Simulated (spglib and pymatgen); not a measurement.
```cif
data_C4Mo8
_chemical_formula_sum 'Mo8 C4'
_space_group_name_H-M_alt 'Pbcn'
_space_group_IT_number 60
_space_group_name_Hall '-P 2n 2ab'
_cell_length_a 4.72854
_cell_length_b 6.05260
_cell_length_c 5.20976
_cell_angle_alpha 90.000
_cell_angle_beta 90.000
_cell_angle_gamma 90.000
loop_
_space_group_symop_operation_xyz
  'x, y, z'
  '-x, -y, -z'
  '-x+1/2, -y+1/2, z+1/2'
  'x+1/2, y+1/2, -z+1/2'
  'x+1/2, -y+1/2, -z'
  '-x+1/2, y+1/2, z'
  '-x, y, -z+1/2'
  'x, -y, z+1/2'
loop_
_atom_site_label
_atom_site_type_symbol
_atom_site_symmetry_multiplicity
_atom_site_Wyckoff_symbol
_atom_site_fract_x
_atom_site_fract_y
_atom_site_fract_z
_atom_site_occupancy
Mo1 Mo 8 d 0.25445 0.37798 0.07951 1
C1 C 4 c 0.00000 0.62252 0.25000 1
```

Task: List the strongest reflections for Cu Kα radiation (λ = 1.54184 Å).

Result: Simulated powder pattern, Cu Kα, λ = 1.54184 Å (kinematic, ideal powder, no thermal factors, no anomalous dispersion; the 30 strongest lines at most, above 1 %, up to 2θ = 90°):

| 2θ (°) | d (Å) | I/Imax (%) | hkl |
|---|---|---|---|
| 34.27 | 2.617 | 17 | (021) |
| 34.43 | 2.605 | 11 | (002) |
| 38.06 | 2.364 | 32 | (200) |
| 39.35 | 2.290 | 100 | (121) |
| 39.50 | 2.282 | 45 | (102) |
| 52.14 | 1.754 | 15 | (221) |
| 52.25 | 1.751 | 9.5 | (202) |
| 61.26 | 1.513 | 9.2 | (040) |
| 61.57 | 1.506 | 18 | (023) |
| 69.64 | 1.350 | 18 | (321) |
| 69.73 | 1.349 | 8.1 | (302) |
| 72.20 | 1.308 | 2.6 | (042) |
| 74.44 | 1.274 | 8.7 | (240) |
| 74.73 | 1.270 | 17 | (223) |
| 75.37 | 1.261 | 13 | (142) |
| 75.75 | 1.256 | 7.5 | (104) |
| 81.41 | 1.182 | 4.0 | (400) |
| 84.66 | 1.145 | 4.6 | (242) |
| 85.03 | 1.141 | 1.4 | (204)+(043) |

The structure is the DFT-relaxed one (GGA, GGA+U or r2SCAN) of Materials Project entry mp-1552. By spglib and pymatgen, symprec 0.01 Å.
